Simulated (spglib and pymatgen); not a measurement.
Space group C2/m (No. 12); a = 10.2140 Å, b = 4.1462 Å, c = 13.3962 Å, α = γ = 90.00°, β = 110.60°

```csv
atom,site,symmetry,x,y,z
Er,4i,m,0.0305,0.5000,0.3806
Er,4i,m,0.3986,0.0000,0.0787
Er,4i,m,0.2470,0.5000,0.2279
Si,4i,m,0.1378,0.0000,0.5430
Si,4i,m,0.0466,0.0000,0.2365
Si,4i,m,0.1150,0.0000,0.0765
Ni,4i,m,0.2473,0.0000,0.4023
```

Question: Compute the powder pattern for Ag Kα radiation (λ = 0.560885 Å).

Answer: Simulated powder pattern, Ag Kα, λ = 0.560885 Å (kinematic, ideal powder, no thermal factors, no anomalous dispersion; the 30 strongest lines at most, above 1 %, up to 2θ = 30°):

```
2θ (°)  d (Å)  I/Imax (%)              hkl
------  -----  ----------  ---------------
8.46    3.804          65            (110)
9.79    3.285          41            (202)
10.10   3.185          52         (-2 0 4)
10.61   3.033          18         (-1 1 3)
11.88   2.710          21            (203)
12.22   2.636         100   (113)+(-2 0 5)
12.28   2.623          58         (-3 1 1)
12.34   2.610          53         (-3 1 2)
12.36   2.605          88         (-1 1 4)
12.62   2.552          47         (-4 0 2)
12.92   2.492          21         (-3 1 3)
13.97   2.307          28         (-3 1 4)
14.58   2.209          14            (401)
15.00   2.148          15         (-4 0 5)
15.02   2.145          48            (312)
15.42   2.090          25            (006)
15.55   2.073          59            (020)
18.01   1.791          14            (007)
18.41   1.753          17            (222)
18.58   1.738          23         (-2 2 4)
19.57   1.650          24            (511)
20.03   1.613          18         (-5 1 6)
20.07   1.609          27         (-4 2 2)
20.53   1.574          24            (315)
20.73   1.559          13         (-6 0 6)
21.01   1.538          30         (-3 1 8)
21.72   1.488          14            (405)
21.97   1.472          18            (026)
23.52   1.376          30         (-7 1 3)
26.82   1.209          20  (425)+(-2 0 11)
```

Structure: Materials Project mp-569818, relaxed with DFT. Worked out with spglib and pymatgen to 0.01 Å.
